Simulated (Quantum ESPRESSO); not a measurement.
Rb2NaSbF6: field gradients at the nuclei

```
NaRb2F6Sb
1.0
    0.00000     4.53181     4.53181
    4.53181     0.00000     4.53181
    4.53181     4.53181     0.00000
Rb Na Sb F
2 1 1 6
Direct
  0.75000   0.75000   0.75000
  0.25000   0.25000   0.25000
  0.50000   0.50000   0.50000
  0.00000   0.00000   0.00000
  0.75630   0.24370   0.24370
  0.24370   0.75630   0.75630
  0.24370   0.75630   0.24370
  0.75630   0.24370   0.75630
  0.24370   0.24370   0.75630
  0.75630   0.75630   0.24370
```
The geometry is a computed Materials Project entry, not a measured one. It is Rb2NaSbF6 in Fm-3m; whether this form has been observed was not checked. Stability against distortions was not tested.

Convention: |Vzz| is the largest principal value, η_Q = (Vxx − Vyy)/Vzz, |C_Q| = |eQVzz/h|. Cores are frozen. Against all-electron runs on small test molecules, this scheme's |Vzz| missed by −6 to +4 % (−29 % in KF) on F.

Quadrupole moments taken as inputs (sizes, barn, from the tables of PySCF and pymatgen): ⁸⁵Rb 0.276, ²³Na 0.104, ¹²¹Sb 0.543.

**Question.** What do the calculations give at each independent site (field gradients by PBE PAW (JTH datasets; density from pw.x of a modified build of Quantum ESPRESSO, gradients reconstructed from it by a script), 30 Ha, k-mesh 5×5×5 through Γ)?

**Answer.** 
| site | site symmetry | Vzz (a.u.) | η_Q | ∣C_Q∣ (MHz) |
|---|---|---|---|---|
| Rb (atoms 1, 2) | -43m | 0 | – | 0 (⁸⁵Rb) |
| Na (atom 3) | m-3m | 0 | – | 0 (²³Na) |
| Sb (atom 4) | m-3m | 0 | – | 0 (¹²¹Sb) |
| F (atoms 5, 6, 7, 8, 9, 10) | 4mm | 0.540 | 0.00 | – |
